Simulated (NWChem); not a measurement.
|  | SMILES | formula | geometry optimised at |
|---|---|---|---|
| A | CN[Si@H](N)F | CH7FN2Si | B3LYP/6-31G* (spherical d) |
| B | F/C(Cl)=C\C=C | C4H4ClF | PBE-D3(BJ)/def2-SVP |
| C | CO[Si@H](F)Cl | CH4ClFOSi | PBE-D3(BJ)/def2-SVP |
| D | C[Si@H](F)CO | C2H7FOSi | PBE0/def2-SVP |

Question: Rank by solvation free energy in water, lowest first, as NWChem gives it at B3LYP/6-31G* with SMD on gas-phase geometries. Flexible species stand in one conformer each, which need not be the lowest.

Answer: D (-4.8 kcal/mol), A (-2.4 kcal/mol), C (-0.3 kcal/mol), B (1.6 kcal/mol)
